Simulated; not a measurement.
Diatomics of F, each in the spin that came lowest. Constants are fits to seven points; singlets stay restricted, spin–orbit terms are absent, and elements to Kr are non-relativistic.

Comparison levels: CCSD(T)/CBS(aug-cc-pV(T+d)Z, aug-cc-pV(Q+d)Z) for ClF (2S+1 = 1); CCSD(T)/CBS(aug-cc-pVQZ, aug-cc-pV5Z) for HF (2S+1 = 1), LiF (2S+1 = 1), BF (2S+1 = 1); CCSD(T)/def2-QZVPP for NaF (2S+1 = 1). Inner cores are frozen. CBS: X⁻³ on the correlation energy. It is one level among others.

Computed with the unnamed code.

```json
[
 {"system": "HF (2S+1 = 1)", "CAM-B3LYP/def2-TZVPP": "4115", "PBE0/def2-TZVPP": "4157", "CCSD/def2-QZVPP": "4206", "MP2/def2-TZVPP": "4153", "comparison level": "…"},
 {"system": "LiF (2S+1 = 1)", "CAM-B3LYP/def2-TZVPP": "929", "PBE0/def2-TZVPP": "918", "CCSD/def2-QZVPP": "907", "MP2/def2-TZVPP": "904", "comparison level": "898"},
 {"system": "BF (2S+1 = 1)", "CAM-B3LYP/def2-TZVPP": "1429", "PBE0/def2-TZVPP": "1416", "CCSD/def2-QZVPP": "1415", "MP2/def2-TZVPP": "1409", "comparison level": "…"},
 {"system": "ClF (2S+1 = 1)", "CAM-B3LYP/def2-TZVPP": "820", "PBE0/def2-TZVPP": "826", "CCSD/def2-QZVPP": "818", "MP2/def2-TZVPP": "803", "comparison level": "792"},
 {"system": "NaF (2S+1 = 1)", "CAM-B3LYP/def2-TZVPP": "550", "PBE0/def2-TZVPP": "539", "CCSD/def2-QZVPP": "548", "MP2/def2-TZVPP": "541", "comparison level": "544"}
]
```

**Question.** Values are the harmonic frequency ω_e in cm⁻¹. Some entries are withheld; supply them.

**Answer.** 
- HF (2S+1 = 1), comparison level: 4141
- BF (2S+1 = 1), comparison level: 1394
